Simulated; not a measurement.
A geometry optimisation was started from the structure below. Al(Me)2(OH2) (intended: bonds 2 Al–C, 1 Al–O, 6 C–H, 2 H–O), bond Al1-C6 stretched by 0.9 A.

```xyz
12

Al     0.5860     0.9305     0.4386
C      1.8718     0.2273    -0.9890
H      1.8420    -0.8646    -1.1044
H      2.9007     0.4619    -0.6898
H      1.7491     0.6489    -1.9950
C     -1.1602    -1.0252     1.7981
H     -1.4965    -1.8664     1.1763
H     -2.0660    -0.5667     2.2174
H     -0.6408    -1.4769     2.6491
O     -0.9354     1.2765    -0.9327
H     -0.8572     1.3366    -1.8899
H     -1.7933     0.9185    -0.6787
```
Charge 0, spin multiplicity 2.

Question: What does the optimisation end at, by PBE0-D3(BJ)/def2-TZVP, unrestricted?

Answer: After 23 energy evaluations the energy has fallen by 44.6 kcal/mol and the intended bonds are there. Against the start: Newly counted as bonds: Al1–C6 (2.95 → 1.99 Å). The end point (Cs): minimum.

Final geometry:
```xyz
12

Al     0.2798     0.7294     0.5720
C      1.6388     0.1359    -0.7499
H      1.2764    -0.7036    -1.3587
H      2.5420    -0.2147    -0.2398
H      1.9596     0.9335    -1.4282
C     -0.7743    -0.6881     1.4808
H     -1.0496    -1.4976     0.7911
H     -1.6912    -0.3131     1.9474
H     -0.1875    -1.1472     2.2832
O     -1.1797     1.1608    -0.8455
H     -0.8538     0.9956    -1.7382
H     -1.9603     0.6094    -0.7143
```

At the end point <S²> = 0.75. Bonds are judged by distance (1.2 times the sum of covalent radii, 1.32 for bridging hydrogen, 1.5 where pieces are held stiffly; atoms across a flat four-ring of two O, N, S or halogen bridges, and doubly bridged s-block atoms, are not joined).
